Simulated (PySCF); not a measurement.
Gas-phase reaction: 2 SnHF3 + 2 H ⇌ 2 SnH2 + 3 F2

Energies from PySCF, thermal terms from the rigid-rotor harmonic-oscillator model, ideal gas at 1 bar. † marks an energy on the PBE0/def2-TZVP geometry and frequencies; other levels use their own. Open shells (unrestricted): H (multiplicity 2); the rest are closed-shell singlets. B3LYP is the form with VWN-RPA correlation. Sn: scalar-relativistic def2 core potential, no spin-orbit coupling. SnHF3, SnH2: computed as isolated molecules; such fragments, hydroxides, amides, oligomers or adducts are transient or little studied in the gas. The harmonic model lacks anharmonicity and excited electronic states, which grow with temperature; levels with a mode under 35 cm⁻¹ are left out.

ΔH° and ΔS° at 298 K: B3LYP/def2-TZVP† 1543 kJ, 211 J/K; PBE/def2-SVP 1429 kJ, 207 J/K; PBE0/def2-QZVP† 1623 kJ, 211 J/K.

Q: With the heat capacities included, give log10 K (1 bar) at 500, 600, 1000, 1600, 1800 K from B3LYP/def2-TZVP†, PBE/def2-SVP, PBE0/def2-QZVP†.

A: 
| T (K) | B3LYP/def2-TZVP† | PBE/def2-SVP | PBE0/def2-QZVP† |
|---|---|---|---|
| 500 | -150.4 | -138.6 | -158.8 |
| 600 | -123.7 | -113.9 | -130.7 |
| 1000 | -70.6 | -64.8 | -74.8 |
| 1600 | -41.1 | -37.5 | -43.7 |
| 1800 | -35.7 | -32.5 | -38.0 |
